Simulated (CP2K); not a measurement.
# A self-consistent single point of Li₂S (P1, 3 atoms in the cell) with CP2K

Method: PBE, GPW, DZVP-MOLOPT-SR-GTH basis, GTH-PBE potentials (GTH_POTENTIALS) in CP2K.

Input as run:

```
&GLOBAL
  PROJECT li2s
  RUN_TYPE ENERGY_FORCE
  PRINT_LEVEL MEDIUM
&END GLOBAL
&FORCE_EVAL
  METHOD Quickstep
  STRESS_TENSOR ANALYTICAL
  &DFT
    BASIS_SET_FILE_NAME BASIS_MOLOPT
    POTENTIAL_FILE_NAME GTH_POTENTIALS
    &QS
      METHOD GPW
      EPS_DEFAULT 1E-10
    &END QS
    &MGRID
      CUTOFF 400
      REL_CUTOFF 40
      NGRIDS 5
    &END MGRID
    &SCF
      SCF_GUESS ATOMIC
      EPS_SCF 1E-6
      MAX_SCF 100
      ADDED_MOS 4
      &DIAGONALIZATION
        ALGORITHM STANDARD
      &END DIAGONALIZATION
      &MIXING
        METHOD BROYDEN_MIXING
        ALPHA 0.3
        NBUFFER 12
        BETA 1.5
      &END MIXING
      &SMEAR ON
        METHOD FERMI_DIRAC
        ELECTRONIC_TEMPERATURE [K] 232.09
      &END SMEAR
    &END SCF
    &KPOINTS
      SCHEME MONKHORST-PACK 5 5 5
    &END KPOINTS
    &XC
      &XC_FUNCTIONAL PBE
      &END XC_FUNCTIONAL
    &END XC
    &PRINT
      &MO
        EIGENVALUES T
        OCCUPATION_NUMBERS T
        NDIGITS 8
        FILENAME mo
        &EACH
          QS_SCF 0
        &END EACH
        ADD_LAST NUMERIC
      &END MO
      &MULLIKEN ON
      &END MULLIKEN
    &END PRINT
  &END DFT
  &SUBSYS
    &CELL
      A 4.04465100 0.00000000 0.00000000
      B 2.02232500 3.50277000 0.00000000
      C 2.02232500 1.16759000 3.30244400
      PERIODIC XYZ
    &END CELL
    &COORD
      Li       1.96996321     1.05885001     0.85418375
      Li       5.96844401     3.51098049     2.40656029
      S        0.15089378     0.10052950     0.04169996
    &END COORD
    &KIND Li
      BASIS_SET DZVP-MOLOPT-SR-GTH-q3
      POTENTIAL GTH-PBE-q3
    &END KIND
    &KIND S
      BASIS_SET DZVP-MOLOPT-SR-GTH-q6
      POTENTIAL GTH-PBE-q6
    &END KIND
  &END SUBSYS
  &PRINT
    &FORCES ON
    &END FORCES
    &STRESS_TENSOR ON
    &END STRESS_TENSOR
  &END PRINT
&END FORCE_EVAL
```

Output (repeated stretches shortened):

```
 GLOBAL| Method name                                                        CP2K
 GLOBAL| Project name                                                       li2s
 GLOBAL| Run type                                                   ENERGY_FORCE

 CELL| Volume [angstrom^3]:                                            46.787317
 CELL| Vector a [angstrom]:       4.045     0.000     0.000   |a| =     4.044651
 CELL| Vector b [angstrom]:       2.022     3.503     0.000   |b| =     4.044650
 CELL| Vector c [angstrom]:       2.022     1.168     3.302   |c| =     4.044651
 CELL| Angle (b,c), alpha [degree]:                                    60.000007
 CELL| Angle (a,c), beta  [degree]:                                    60.000008
 CELL| Angle (a,b), gamma [degree]:                                    60.000002
 CELL| Numerically orthorhombic:                                              NO
 CELL| Periodicity                                                           XYZ

 DFT| Spin restricted Kohn-Sham (RKS) calculation                            RKS
 DFT| Multiplicity                                                             1
 DFT| Number of spin states                                                    1
 DFT| Charge                                                                   0
 DFT| XC density smoothing                                                  NONE
 DFT| XC derivatives                                                          PW

 QS| Method:                                                                 GPW
 QS| Density plane wave grid type                        NON-SPHERICAL FULLSPACE
 QS| Number of grid levels:                                                    5
 QS| Density cutoff [a.u.]:                                                200.0
 QS| Multi grid cutoff [a.u.]: 1) grid level                               200.0
   [... lines left out ...]
 BRILLOUIN| Wavefunction type                                            COMPLEX
 BRILLOUIN| List of Kpoints [2 Pi/Bohr]                                       63
 BRILLOUIN| Number           Weight            X              Y              Z
 BRILLOUIN|     1           0.01600       -0.40000       -0.40000       -0.40000
 BRILLOUIN|     2           0.01600       -0.40000       -0.40000       -0.20000
 BRILLOUIN|     3           0.01600       -0.40000       -0.40000        0.00000
   [... 60 lines left out ...]
 *******************************************************************************

 Extrapolation method: initial_guess

 Re-scaling the density matrix to get the right number of electrons
                  # Electrons              Trace(P)               Scaling factor
                           12                12.000                        1.000

 Number of electrons:                                                         12
 Number of occupied orbitals:                                                  6
 Number of molecular orbitals:                                                10

 Number of orbital functions:                                                 25
 Number of independent orbital functions:                                     25
 SCF WAVEFUNCTION OPTIMIZATION

  Step     Update method      Time    Convergence         Total energy    Change
     1 NoMix/Diag. 0.30E+00      -     0.79697231       -25.4236842074 -2.54E+01
     2 Broy./Diag. 0.30E+00      -     0.02425886       -24.8580277902  5.66E-01
     3 Broy./Diag. 0.30E+00      -     0.09139770       -25.0488378526 -1.91E-01
     4 Broy./Diag. 0.30E+00      -     0.00984493       -25.3004878532 -2.52E-01
     5 Broy./Diag. 0.30E+00      -     0.00535248       -25.2934916437  7.00E-03
     6 Broy./Diag. 0.30E+00      -     0.00347983       -25.2867564548  6.74E-03
     7 Broy./Diag. 0.30E+00      -     0.00090920       -25.2858868087  8.70E-04
   [... 4 lines left out ...]
    12 Broy./Diag. 0.30E+00      -     0.00004706       -25.2913365419  2.79E-05
    13 Broy./Diag. 0.30E+00      -     0.00000395       -25.2913124674  2.41E-05
    14 Broy./Diag. 0.30E+00      -     0.00000431       -25.2913023408  1.01E-05
    15 Broy./Diag. 0.30E+00      -     0.00000114       -25.2913063149 -3.97E-06
    16 Broy./Diag. 0.30E+00      -     0.00000034       -25.2913073683 -1.05E-06
  *** SCF run converged in    16 steps ***

  Electronic density on regular grids:        -11.9999999995        0.0000000005
  Core density on regular grids:               11.9999999982       -0.0000000018
  Total charge density on r-space grids:       -0.0000000013
  Total charge density g-space grids:          -0.0000000013

  Overlap energy of the core charge distribution:               0.00000000000263
  Self energy of the core charge distribution:                -36.87381921044265
  Core Hamiltonian energy:                                      6.21207602721247
  Hartree energy:                                              11.40179318645937
  Exchange-correlation energy:                                 -6.03135737156282
  Electronic entropic energy:                                  -0.00000000000000
  Fermi energy:                                                 0.10993393270020

  Total energy:                                               -25.29130736833100
  Total energy (extrapolated to T->0):                        -25.29130736833100

                     Mulliken Population Analysis

 #  Atom  Element  Kind  Atomic population                           Net charge
       1     Li       1          2.646730                              0.353270
       2     Li       1          2.651843                              0.348157
       3     S        2          6.701426                             -0.701426
 # Total charge                             12.000000                  0.000000

 ENERGY| Total FORCE_EVAL ( QS ) energy [hartree]            -25.291307074050589

 FORCES| Atomic forces [hartree/bohr]
 FORCES|   Atom     x               y               z               |f|
 FORCES|      1  1.23420197E-02  1.10460518E-02  2.22502262E-03   1.67120147E-02
 FORCES|      2  6.74400349E-03 -1.81848119E-03  4.85890715E-03   8.50866826E-03
 FORCES|      3 -1.90860880E-02 -9.22590035E-03 -7.08537448E-03   2.23517007E-02
 FORCES| Sum    -6.48625755E-08  1.67025745E-06 -1.44471901E-06
 FORCES| Total atomic force                                       2.20933930E-06

 STRESS| Analytical stress tensor [bar]
 STRESS|                        x                   y                   z
 STRESS|      x        3.17336440885E+04   1.03213258283E+04   1.03810397947E+04
 STRESS|      y        1.03213258283E+04   8.91508769858E+03   7.23868658268E+03
 STRESS|      z        1.03810397947E+04   7.23868658268E+03   1.32405835918E+04
 STRESS| 1/3 Trace                                             1.79631051263E+04
```

The run converged in 16 iterations.

The starting cell has typed, rounded lattice constants, without a prior relaxation at this level. Its atoms were displaced at random from the sites of space group no. 225. Values carry the incompleteness of an atom-centred basis. Forces in this geometry exceed 1 eV/Å.

Cost on one core of a shared machine: roughly 30 s.
